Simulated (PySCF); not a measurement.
Gas-phase reaction: 4 ZnCH3 → 4 Zn + C4H8 (isobutene) + 4 H

Method: PySCF energies plus ideal-gas RRHO corrections (1 bar). † marks an energy on the PBE0/def2-TZVP geometry and frequencies; other levels use their own. MP2 freezes the core. 6-31G* has spherical d functions here. Open shells (unrestricted): ZnCH3 (multiplicity 2), H (multiplicity 2); the rest are closed-shell singlets. B3LYP is the form with VWN-RPA correlation. Zn: all electrons, no relativistic terms. ZnCH3: computed as isolated molecules; such fragments, hydroxides, amides, oligomers or adducts are transient or little studied in the gas. MP2 isn't extrapolated to the basis-set limit; its ΔH°(298 K) is 502.8 kJ in def2-SVP and 540.5 kJ in def2-TZVPP. The harmonic model lacks anharmonicity and excited electronic states, which grow with temperature; levels with a mode under 35 cm⁻¹ are left out. Internal rotation in C4H8 (isobutene) is treated as a harmonic vibration of one conformer, which makes the entropy rough.

ΔH° and ΔS° at 298 K: B3LYP/6-31G* 744 kJ, 379 J/K; MP2/def2-SVP† 503 kJ, 375 J/K; PBE/def2-SVP 562 kJ, 373 J/K; PBE/def2-TZVP† 529 kJ, 375 J/K; PBE0/def2-SVP† 563 kJ, 375 J/K; LDA/def2-TZVP† 639 kJ, 375 J/K.

**Question.** With the heat capacities included, give log10 K (1 bar) at 600, 800, 1600, 1800, 2000 K from B3LYP/6-31G*, MP2/def2-SVP†, PBE/def2-SVP, PBE/def2-TZVP†, PBE0/def2-SVP†, LDA/def2-TZVP†.

**Answer.** 
```csv
T (K),B3LYP/6-31G*,MP2/def2-SVP†,PBE/def2-SVP,PBE/def2-TZVP†,PBE0/def2-SVP†,LDA/def2-TZVP†
600,-44.4,-23.7,-29.0,-26.0,-29.0,-35.6
800,-27.8,-12.4,-16.3,-14.1,-16.3,-21.3
1600,-2.3,5.2,3.2,4.4,3.2,0.8
1800,0.6,7.2,5.4,6.5,5.5,3.3
2000,3.0,8.9,7.2,8.2,7.3,5.3
```
